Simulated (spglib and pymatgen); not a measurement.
## TbB$_{2}$Rh$_{2}$C structure problem

Space group I4/mmm (No. 139); a = 3.813 Å, b = 3.813 Å, c = 10.324 Å, α = 90.00°, β = 90.00°, γ = 90.00°

| atom | site | symmetry | x | y | z |
|---|---|---|---|---|---|
| Tb | 2a | 4/mmm | 0.0000 | 0.0000 | 0.0000 |
| B | 4e | 4mm | 0.0000 | 0.0000 | 0.3551 |
| Rh | 4d | -4m2 | 0.0000 | 0.5000 | 0.2500 |
| C | 2b | 4/mmm | 0.0000 | 0.0000 | 0.5000 |

Question: Which reflections appear in the electron diffraction pattern down [110]?

Answer: one of each Friedel pair, out to 0.97 1/Å (kinematic intensities, thin crystal, no double diffraction; above 0.5 % of the strongest):

| hkl | g (1/Å) | d (Å) | I (%) |
|---|---|---|---|
| 002 | 0.194 | 5.162 | 4.4 |
| 004 | 0.387 | 2.581 | 91 |
| 1 -1 2 | 0.418 | 2.390 | 100 |
| 1 -1 -2 | 0.418 | 2.390 | 100 |
| 1 -1 4 | 0.536 | 1.864 | 4.8 |
| 1 -1 -4 | 0.536 | 1.864 | 4.8 |
| 1 -1 6 | 0.689 | 1.450 | 50 |
| 1 -1 -6 | 0.689 | 1.450 | 50 |
| 2 -2 0 | 0.742 | 1.348 | 45 |
| 2 -2 2 | 0.767 | 1.304 | 1.0 |
| 2 -2 -2 | 0.767 | 1.304 | 1.0 |
| 008 | 0.775 | 1.290 | 37 |
| 2 -2 4 | 0.837 | 1.195 | 23 |
| 2 -2 -4 | 0.837 | 1.195 | 23 |
| 0 0 10 | 0.969 | 1.032 | 1.0 |

Coordinates from mp-12736 of the Materials Project (computed, not measured). Worked out with spglib and pymatgen to 0.01 Å.
